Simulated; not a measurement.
One thermal frame of Si (diamond structure), cell Si64, with the crystal as the starting point [in the run: it stayed crystalline; mean temperature 860 K (target 840 K); density 2.24 g/cm³, volume +4 % from the start crystal's], 840 K, computed (plane waves, PAW) at several levels on the same positions and k-sampling (Γ only); no spin polarisation or spin-orbit coupling.

The frame comes from MD with PBE. The base level is PBE (cutoff 420 eV), whose static pressure on this k-sampling is -0.7 GPa. On the run's last frame a denser k-mesh moved the forces by 0.046 eV/Å rms, the static pressure by -0.55 GPa and the free energy by -102 meV/atom, which is about how far such values are converged. That check is the base level's. Differences between levels on one k-sampling err less than the absolute values. Cutoffs of the other levels: 500 eV for r2SCAN, the files' default (420 eV for most) otherwise. Volume per atom 20.79 Å³.

```
level   static pressure less the base's (GPa)  rms force change from the base (eV/Å)            cost
------  -------------------------------------  -------------------------------------  --------------
PBE                                         0                                      0          (base)
r2SCAN                                    ___                                   0.06  (not compared)
```

Q: Complete the blanks.

A: 
- r2SCAN, static pressure less the base's (GPa): -1.3

The program is a quantum-chemistry and plane-wave code.
